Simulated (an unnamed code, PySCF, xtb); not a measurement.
Reaction (SMILES): CCCO[SiH2]N + 2 C (CH4) + O (H2O) + [SiH4] (SiH4) → 2 CC (C2H6) + CO (CH4O) [methanol] + N[SiH3] + O[SiH3] [hydroxysilane]
Geometries: B3LYP-D3(BJ)/def2-TZVP minima from the unnamed code, one conformer each, not searched for the lowest. Frequencies are from the unnamed code or PySCF.

Wanted: bond separation energy (enthalpy at 298 K, with B3LYP-D3(BJ) rigid-rotor harmonic-oscillator terms), in kcal/mol. Correlated levels leave the core frozen unless marked. No spin-orbit coupling. Non-relativistic. CBS marks a two-point X^-3 extrapolation of the correlation energy; Hartree-Fock from the larger set. The bracket is a focal-point correction in the basis named.

```tsv
level	program	bond separation energy (kcal/mol)
GFN2-xTB	xtb	6.6
HF/cc-pV(D+d)Z	unnamed code	11.2
BLYP-D4/def2-TZVPD	unnamed code + dftd4	15.7
revPBE-D4/def2-TZVPD	unnamed code + dftd4	15.9
BHLYP-D3(BJ)/def2-TZVPD	unnamed code + dftd3	14.7
r2SCANh-D4/def2-TZVPD	unnamed code + dftd4	15.8
CAM-B3LYP-D4/def2-TZVPD	unnamed code + dftd4	15.4
B2PLYP-D3(BJ)/def2-TZVPD	unnamed code + dftd3	15.5
RPA@PBE/cc-pV(T+d)Z	unnamed code	14.3
MP2/6-31G	unnamed code	18.6
MP2/aug-cc-pV(D+d)Z	unnamed code	17.2
SCS-MP2/6-31G	unnamed code	17.8
SCS-MP2/6-31G*	unnamed code	15.9
SCS-MP2/cc-pV(T+d)Z	unnamed code	14.2
CCSD/aug-cc-pV(T+d)Z	unnamed code	15.3
CCSD(T)/6-31G*	unnamed code	17.1
CCSD(T)/cc-pV(D+d)Z	unnamed code	15.0
CCSD(T)/cc-pVTZ	unnamed code	15.5
CCSD(T) with core electrons (1s frozen past Ne)/cc-pwCVTZ	unnamed code	15.7
RI-MP2/CBS(cc-pV(T+d)Z,cc-pV(Q+d)Z)+[CCSD(T)-MP2]/cc-pV(D+d)Z	unnamed code	15.6
RI-MP2/CBS(cc-pV(T+d)Z,cc-pV(Q+d)Z)+[CCSD(T)-MP2]/cc-pV(T+d)Z	unnamed code	15.6
```
